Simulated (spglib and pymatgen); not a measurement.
The cell below is in an arbitrary setting: basis, origin, orientation and order of atoms are not standard.

```xyz
12
Lattice="-2.7083 -4.6909 8.8274 2.7083 -4.6909 0.0000 5.4166 0.0000 0.0000" Properties=species:S:1:pos:R:3 pbc="T T T"
Re     2.2318    -2.7967     2.5923
Re     2.2318    -1.1947     0.3855
Re     6.3275    -6.6866     4.7992
Re     6.2610    -3.5977     0.3855
Re     3.5527    -6.6866     4.7992
Re     3.6192    -3.5977     0.3855
Re     2.2318    -4.3987     4.7992
Re     4.9401    -7.4876     7.0060
Tb    -0.4764    -4.3604     6.4557
Tb     2.2319    -5.9240     7.5563
Tb     4.9402    -4.3604     3.1426
Tb    -0.4764    -1.2331     2.0420
```

Problem. What is the symmetry of this crystal? Give space group, standard cell and sites.

Solution. Hexagonal, point group 6/mmm, Pearson symbol hP12; the primitive cell holds 12 atoms. Sites, in one of the equivalent choices of origin:

Space group P6₃/mmc (No. 194); a = b = 5.4166 Å, c = 8.8274 Å, α = β = 90.00°, γ = 120.00°

| atom | site | symmetry | x | y | z |
|---|---|---|---|---|---|
| Tb | 4f | 3m. | 0.3333 | 0.6667 | 0.0623 |
| Re | 2a | -3m. | 0.0000 | 0.0000 | 0.0000 |
| Re | 6h | mm2 | 0.3415 | 0.1708 | 0.2500 |

The structure is the DFT-relaxed one (GGA, GGA+U or r2SCAN) of Materials Project entry mp-1102249. Worked out with spglib and pymatgen to 0.01 Å.
